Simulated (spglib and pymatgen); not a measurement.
## Cu$_{3}$Pd: a form to analyse

```
Cu3Pd
1.0
    3.67193     0.00000     0.00000
    0.00000     3.67193     0.00000
    0.00000     0.00000     3.67193
Cu Pd
3 1
Cartesian
  0.00000   1.83597   1.83597
  1.83597   0.00000   1.83597
  1.83597   1.83597   0.00000
  0.00000   0.00000   0.00000
```

### Question
Compute the reciprocal basis b1, b2, b3 (a_i·b_j = 2π δ_ij).

### Answer
rows in 1/Å:
```
1.7111  0.0000  0.0000
0.0000  1.7111  0.0000
0.0000  0.0000  1.7111
```

Zone volume 5.010 Å⁻³.

### Question
Reduce the Γ-centred 9×9×9 Monkhorst–Pack mesh by symmetry and time reversal: how many points are left?

### Answer
35 of 729.

The structure is the DFT-relaxed one (GGA, GGA+U or r2SCAN) of Materials Project entry mp-580357. Analysis: spglib and pymatgen, 0.01 Å.
